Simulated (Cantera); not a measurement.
Predominance diagram of Li at 1700 K against the partial pressures of O₂ and F₂ (log10, bar). Source: NASA polynomial tables (part measured, part estimated), evaluated in Cantera. Candidates: Li(l), LiF(l), Li₂O(s). Only these pure phases compete in this equilibrium. Not in the tables: the peroxide.

```
log p(F₂) \ log p(O₂)
        columns: -19, -18.1, -17.2, -16.3, -15.4, -14.5, -13.6, -12.7, -11.8, -10.9, -10, -9, -8.1, -7.2, -6.3, -5.4, -4.5, -3.6, -2.7, -1.8, -0.9, 0
      0  A A A A A A A A A A A A A A A A A A A A A A
   -2.3  A A A A A A A A A A A A A A A A A A A A A A
   -4.5  A A A A A A A A A A A A A A A A A A A A A A
   -6.8  A A A A A A A A A A A A A A A A A A A A A A
   -9.1  A A A A A A A A A A A A A A A A A A A A A A
  -11.4  A A A A A A A A A A A A A A A A A A A A A A
  -13.6  A A A A A A A A A A A A A A A A A A A A A A
  -15.9  A A A A A A A A A A A A A A A A A A A A A A
  -18.2  A A A A A A A A A A A A A A A A A A A A B B
  -20.5  A A A A A A A A A A A A A A A B B B B B B B
  -22.7  A A A A A A A A A A B B B B B B B B B B B B
    -25  A A A A A B B B B B B B B B B B B B B B B B
```

A: LiF(l); B: Li₂O(s).
